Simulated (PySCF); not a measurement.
Gas-phase reaction: 3 BH2F + 6 Cl + N2 = 2 BCl3.NH3 + BF3

Energies from PySCF (xtb for GFN2), thermal terms from the rigid-rotor harmonic-oscillator model, ideal gas at 1 bar. † marks an energy on the PBE0/def2-TZVP geometry and frequencies; other levels use their own. MP2 and CCSD(T) freeze the core. 6-31G* has spherical d functions here. Open shells (unrestricted): Cl (multiplicity 2, electronic degeneracy 6); the rest are closed-shell singlets. GFN2 has no spin-polarisation term. Spin-orbit splitting is ignored; it lowers the true energy and changes the entropy of Cl. B3LYP is the form with VWN-RPA correlation. Adducts (BCl3.NH3) have no counterpoise correction, and HF, PBE, BLYP, B3LYP and PBE0 lack dispersion. BH2F, BCl3.NH3: computed as isolated molecules; such fragments, hydroxides, amides, oligomers or adducts are transient or little studied in the gas. MP2 isn't extrapolated to the basis-set limit; its ΔH°(298 K) is -2003.3 kJ in def2-SVP and -2106.7 kJ in def2-TZVPP. CCSD(T) isn't extrapolated to the basis-set limit; its ΔH°(298 K) is -1896.6 kJ in def2-SVP and -1967.8 kJ in def2-TZVPP. The harmonic model lacks anharmonicity and excited electronic states, which grow with temperature; levels with a mode under 35 cm⁻¹ are left out. Internal rotation in BCl3.NH3 is treated as a harmonic vibration of one conformer, which makes the entropy rough.

ΔH° and ΔS° at 298 K: B3LYP/6-31G* -1876 kJ, -952 J/K; CCSD(T)/def2-SVP† -1897 kJ, -952 J/K; CCSD(T)/def2-TZVPP† -1968 kJ, -952 J/K; GFN2-xTB -1783 kJ, -916 J/K; M06-2X/def2-TZVP† -2061 kJ, -952 J/K; MP2/def2-TZVPP† -2107 kJ, -952 J/K.

Problem. With the heat capacities included, give log10 K (1 bar) at 600, 1200, 1600, 1800, 2500 K from B3LYP/6-31G*, CCSD(T)/def2-SVP†, CCSD(T)/def2-TZVPP†, GFN2-xTB, M06-2X/def2-TZVP†, MP2/def2-TZVPP†.

Solution. 
| T (K) | B3LYP/6-31G* | CCSD(T)/def2-SVP† | CCSD(T)/def2-TZVPP† | GFN2-xTB | M06-2X/def2-TZVP† | MP2/def2-TZVPP† |
|---|---|---|---|---|---|---|
| 600 | 113.5 | 115.3 | 121.5 | 107.4 | 129.6 | 133.6 |
| 1200 | 32.0 | 32.9 | 36.0 | 30.2 | 40.0 | 42.0 |
| 1600 | 11.8 | 12.4 | 14.7 | 11.0 | 17.8 | 19.3 |
| 1800 | 5.0 | 5.6 | 7.7 | 4.7 | 10.4 | 11.7 |
| 2500 | -9.9 | -9.5 | -8.1 | -9.4 | -6.1 | -5.2 |
